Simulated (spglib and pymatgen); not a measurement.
Space group Pc (No. 7); a = 6.100 Å, b = 6.357 Å, c = 9.557 Å, α = 90.00°, β = 129.65°, γ = 90.00°

| atom | site | symmetry | x | y | z |
|---|---|---|---|---|---|
| Zn | 2a | 1 | 0.1469 | 0.3264 | 0.2294 |
| Si | 2a | 1 | 0.3890 | 0.1740 | 0.9760 |
| Cu | 2a | 1 | 0.6454 | 0.6742 | 0.2232 |
| Cu | 2a | 1 | 0.8889 | 0.1530 | 0.4726 |
| S | 2a | 1 | 0.5159 | 0.3313 | 0.2161 |
| S | 2a | 1 | 0.0293 | 0.6739 | 0.2348 |
| S | 2a | 1 | 0.7366 | 0.1760 | 0.9724 |
| S | 2a | 1 | 0.2704 | 0.1415 | 0.4798 |

### Question
Decompose the zone-centre vibrations into irreducible representations and say which are IR or Raman active.

### Answer
Point group m, 16 atoms in the primitive cell, 48 modes. Γ = 24A' + 24A''. Acoustic: 2A' + A''. IR active: 22A' + 23A''. Raman active: 22A' + 23A''. Silent: none. (Labels as in phonopy's character tables, standard setting.)

Structure: Materials Project mp-1189702, relaxed with DFT. Worked out with spglib and pymatgen to 0.01 Å.
